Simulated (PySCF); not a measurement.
Gas-phase reaction: SiHCl2 = SiH + Cl2

Energies from PySCF, thermal terms from the rigid-rotor harmonic-oscillator model, ideal gas at 1 bar. † marks an energy on the PBE0/def2-TZVP geometry and frequencies. MP2 and CCSD(T) freeze the core. Open shells (unrestricted): SiHCl2 (multiplicity 2), SiH (multiplicity 2, electronic degeneracy 4); the rest are closed-shell singlets. Spin-orbit splitting is ignored; it lowers the true energy and changes the entropy of SiH. SiHCl2: computed as isolated molecules; such fragments, hydroxides, amides, oligomers or adducts are transient or little studied in the gas. MP2 isn't extrapolated to the basis-set limit; its ΔH°(298 K) is 537.3 kJ in def2-SVP and 549.4 kJ in def2-TZVPP. CCSD(T) isn't extrapolated to the basis-set limit; its ΔH°(298 K) is 500.2 kJ in def2-SVP and 510.9 kJ in def2-TZVPP. The harmonic model lacks anharmonicity and excited electronic states, which grow with temperature; levels with a mode under 35 cm⁻¹ are left out.

ΔH° and ΔS° at 298 K: CCSD(T)/def2-SVP† 500 kJ, 125 J/K; M06-2X/def2-TZVP† 529 kJ, 125 J/K; MP2/def2-SVP† 537 kJ, 125 J/K; PBE/def2-TZVP† 513 kJ, 125 J/K; PBE0/def2-QZVP† 527 kJ, 125 J/K.

With the heat capacities included, give log10 K (1 bar) at 500, 600, 1200, 1400, 1600 K from CCSD(T)/def2-SVP†, M06-2X/def2-TZVP†, MP2/def2-SVP†, PBE/def2-TZVP†, PBE0/def2-QZVP†.


| T (K) | CCSD(T)/def2-SVP† | M06-2X/def2-TZVP† | MP2/def2-SVP† | PBE/def2-TZVP† | PBE0/def2-QZVP† |
|---|---|---|---|---|---|
| 500 | -45.7 | -48.8 | -49.6 | -47.1 | -48.5 |
| 600 | -37.0 | -39.6 | -40.3 | -38.1 | -39.3 |
| 1200 | -15.3 | -16.6 | -16.9 | -15.9 | -16.5 |
| 1400 | -12.2 | -13.3 | -13.6 | -12.7 | -13.2 |
| 1600 | -9.9 | -10.9 | -11.1 | -10.3 | -10.8 |
